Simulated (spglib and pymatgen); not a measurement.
**SnIr: one structure**

A powder of SnIr is hexagonal.

Simulated powder pattern, Fe Kα, λ = 1.93735 Å (kinematic, ideal powder, no thermal factors, no anomalous dispersion; the 18 strongest lines at most, above 1 %, up to 2θ = 90°):

```json
[
 {"2θ (°)": "32.53", "I/Imax (%)": "49"},
 {"2θ (°)": "38.35", "I/Imax (%)": "40"},
 {"2θ (°)": "40.16", "I/Imax (%)": "2.9"},
 {"2θ (°)": "52.60", "I/Imax (%)": "100"},
 {"2θ (°)": "58.03", "I/Imax (%)": "58"},
 {"2θ (°)": "68.12", "I/Imax (%)": "7.0"},
 {"2θ (°)": "71.72", "I/Imax (%)": "6.8"},
 {"2θ (°)": "71.78", "I/Imax (%)": "6.7"},
 {"2θ (°)": "72.92", "I/Imax (%)": "3.8"},
 {"2θ (°)": "82.13", "I/Imax (%)": "30"},
 {"2θ (°)": "86.73", "I/Imax (%)": "6.9"}
]
```

**Question.** What lattice and cell parameters give these lines?

**Answer.** Centring P, a = b = 3.9941 Å, c = 5.6429 Å, α = β = 90.00°, γ = 120.00°. Lines: 32.53° (1 0 -1 0), 38.35° (1 0 -1 1), 40.16° (0002), 52.60° (1 0 -1 2), 58.03° (1 1 -2 0), 68.12° (2 0 -2 0), 71.72° (2 0 -2 1), 71.78° (1 0 -1 3), 72.92° (1 1 -2 2), 82.13° (2 0 -2 2), 86.73° (0004). The structure behind the pattern has space group P6₃/mmc (No. 194); the lines alone need not fix it.

Coordinates from mp-20033 of the Materials Project (computed, not measured). Worked out with spglib and pymatgen to 0.01 Å.
